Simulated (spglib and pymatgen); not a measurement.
Space group Immm (No. 71); a = 4.1257 Å, b = 5.3078 Å, c = 8.1166 Å, α = β = γ = 90.00°

| atom | site | symmetry | x | y | z |
|---|---|---|---|---|---|
| Tm | 4j | mm2 | 0.0000 | 0.5000 | 0.2027 |
| Al | 2a | mmm | 0.0000 | 0.0000 | 0.0000 |
| Ni | 4h | m2m | 0.0000 | 0.2329 | 0.5000 |

Task: What layers does a cut along (001) meet, and what is the surface unit cell?

Result: Surface mesh 4.126 Å × 5.308 Å, angle 90.0°, area 21.90 Å². The stacking repeats (up to a lateral shift) every 4.058 Å. Layers (atoms within 0.1 Å grouped), per mesh:

```tsv
layer	height (Å)	atoms	gap to next (Å)
1	0.00	Tm	0.77
2	0.77	Tm	1.65
3	2.41	Al Ni2	1.65
```

The structure is the DFT-relaxed one (GGA, GGA+U or r2SCAN) of Materials Project entry mp-1069611. Worked out with spglib and pymatgen to 0.01 Å.
